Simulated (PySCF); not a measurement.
Gas-phase reaction: 2 GaCl3 + 3 I2 = 2 GaI3 + 3 Cl2

Computed with PySCF and rigid-rotor harmonic-oscillator thermochemistry at 1 bar. † marks an energy on the PBE0/def2-TZVP geometry and frequencies; other levels use their own. MP2 and CCSD(T) freeze the core. All species are closed-shell singlets. I: scalar-relativistic def2 core potential, no spin-orbit coupling. Ga: all electrons, no relativistic terms. MP2 isn't extrapolated to the basis-set limit; its ΔH°(298 K) is 473.8 kJ in def2-SVP and 404.0 kJ in def2-TZVPP. CCSD(T) isn't extrapolated to the basis-set limit; its ΔH°(298 K) is 460.7 kJ in def2-SVP and 407.9 kJ in def2-TZVPP. The harmonic model lacks anharmonicity and excited electronic states, which grow with temperature; levels with a mode under 35 cm⁻¹ are left out. Soft modes under 120 cm⁻¹ make the harmonic entropy rough for GaI3.

```json
[
 {"level": "BLYP/def2-TZVP†", "ΔE electronic, kJ": "411", "ΔH°(298 K), kJ": "410", "ΔS°(298 K), J/K": "7", "ΔG°(1400 K), kJ": "400"},
 {"level": "CCSD(T)/def2-SVP†", "ΔE electronic, kJ": "461", "ΔH°(298 K), kJ": "461", "ΔS°(298 K), J/K": "7", "ΔG°(1400 K), kJ": "450"},
 {"level": "HF/def2-TZVP†", "ΔE electronic, kJ": "482", "ΔH°(298 K), kJ": "482", "ΔS°(298 K), J/K": "7", "ΔG°(1400 K), kJ": "471"},
 {"level": "MP2/def2-TZVPP†", "ΔE electronic, kJ": "404", "ΔH°(298 K), kJ": "404", "ΔS°(298 K), J/K": "7", "ΔG°(1400 K), kJ": "394"},
 {"level": "PBE/def2-SVP", "ΔE electronic, kJ": "436", "ΔH°(298 K), kJ": "435", "ΔS°(298 K), J/K": "9", "ΔG°(1400 K), kJ": "421"},
 {"level": "PBE0/def2-TZVP", "ΔE electronic, kJ": "411", "ΔH°(298 K), kJ": "411", "ΔS°(298 K), J/K": "7", "ΔG°(1400 K), kJ": "401"}
]
```
ΔH° is lowest at MP2/def2-TZVPP† and highest at HF/def2-TZVP†. No reference value is set beside these.
